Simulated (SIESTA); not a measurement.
SIESTA 5.4.2, DFT, PBE, numerical atomic orbitals DZP, PseudoDojo PBE standard norm-conserving (rewritten from UPF to PSML): AlNi, atoms displaced (from the phase in space group 65, mp-1228868), 2 atoms, spin-polarised from a ferromagnetic start (2 μB on Ni), ending non-magnetic. Basis and mesh were picked for this test and aren't claimed converged.

```
Quantity                                                  Value
----------------------------  ---------------------------------
cell                          2.75, 2.75, 3.10 Å; 90, 90, 90.4°
distance to the nearest atom                     2.43 to 2.43 Å
task                                                        scf
k mesh                                                 10×10×10
PAO.BasisSize                                               DZP
PAO.EnergyShift                                         0.01 Ry
MeshCutoff                                               300 Ry
ElectronicTemperature                                    1000 K
MaxSCFIterations                                            200
SCF.DM.Tolerance                                         0.0001
Spin                                                  polarized
Diag.ParallelOverK                                         true
SolutionMethod                                 diagon (default)
Diag.Algorithm                     Divide-and-Conquer (default)
SCF.H.Tolerance                              0.001 eV (default)
k-points (for each spin)                                    560
basis orbitals                                               32
electrons                                                    21
real-space mesh                                        30×30×36
```

One run each.

All on 2 ranks. Base settings, kept where nothing else is said: SCF.Mixer.Method = Pulay, SCF.Mixer.Weight = 0.1, SCF.Mixer.History = 6, SCF.Mix.First = true (default), SCF.Mixer.Restart = 0 (default), SCF.Mix = Hamiltonian (default), SCF.Mixer.Variant = stable (default). The settings tried:
- SCF.Mixer.Restart = 15
- SCF.Mixer.Weight = 0.5
- SCF.Mixer.History = 20
- SCF.Mixer.History = 3
- SCF.Mixer.History = 10
- SCF.Mixer.Weight = 0.15
- the base settings
- SCF.Mixer.Method = Broyden, SCF.Mixer.Variant = not set
- SCF.Mixer.Weight = 0.02
- SCF.Mix.First = false
- SCF.Mix = density
- SCF.Mixer.Method = Broyden, SCF.Mix = density, SCF.Mixer.Variant = not set
- SCF.Mixer.Method = linear, SCF.Mixer.Variant = not set
- SCF.Mixer.Variant = original+SVD

Predict which of these converge in the fewest SCF iterations.

Fewest SCF iterations, with those close behind: SCF.Mixer.Weight = 0.5 (12); SCF.Mixer.Weight = 0.15 (15). Most among those that reach the base run's result: SCF.Mixer.Method = linear, SCF.Mixer.Variant = not set (146). All converged.

```
setting                                                                     SCF iterations        end
--------------------------------------------------------------------------  --------------  ---------
SCF.Mixer.Weight = 0.5                                                                  12  converged
SCF.Mixer.Weight = 0.15                                                                 15  converged
SCF.Mixer.Variant = original+SVD                                                        18  converged
SCF.Mixer.Restart = 15                                                                  19  converged
SCF.Mixer.History = 10                                                                  19  converged
the base settings                                                                       21  converged
SCF.Mix = density                                                                       21  converged
SCF.Mixer.Method = Broyden, SCF.Mixer.Variant = not set                                 21  converged
SCF.Mixer.Method = Broyden, SCF.Mix = density, SCF.Mixer.Variant = not set              21  converged
SCF.Mixer.History = 20                                                                  22  converged
SCF.Mixer.History = 3                                                                   24  converged
SCF.Mixer.Weight = 0.02                                                                 31  converged
SCF.Mix.First = false                                                                   32  converged
SCF.Mixer.Method = linear, SCF.Mixer.Variant = not set                                 146  converged
```
